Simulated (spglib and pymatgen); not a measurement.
Space group P2₁/m (No. 11); a = 4.222 Å, b = 7.405 Å, c = 4.234 Å, α = γ = 90.00°, β = 111.80°

| atom | site | symmetry | x | y | z |
|---|---|---|---|---|---|
| Ag | 2e | m | 0.1139 | 0.2500 | 0.8960 |
| Ag | 2d | -1 | 0.5000 | 0.5000 | 0.5000 |
| S | 2e | m | 0.7275 | 0.2500 | 0.2848 |

**Question.** Do the factor-group analysis of the Γ-point phonons.

**Answer.** Point group 2/m, 6 atoms in the primitive cell, 18 modes. Γ = 4Ag + 2Bg + 5Au + 7Bu. Acoustic: Au + 2Bu. IR active: 4Au + 5Bu. Raman active: 4Ag + 2Bg. Silent: none. (Labels as in phonopy's character tables, standard setting.)

**Question.** State what symmetry allows for the dielectric, piezoelectric and elastic tensors.

**Answer.** 
| Property | Value |
|---|---|
| Point group | 2/m |
| Centre of inversion | yes |
| Chiral (Sohncke) group | no |
| Spontaneous polarisation | forbidden |
| Dielectric tensor | 4 independent; non-zero ε11, ε22, ε33, ε13 |
| Piezoelectric tensor | all zero |
| Elastic tensor | 13 independent; non-zero C11, C12, C13, C15, C22, C23, C25, C33, C35, C44, C46, C55, C66 |

(Cartesian frame: b along y, a along x; Voigt indices.)

Coordinates from mp-556225 of the Materials Project (computed, not measured). Analysis: spglib and pymatgen, 0.01 Å.
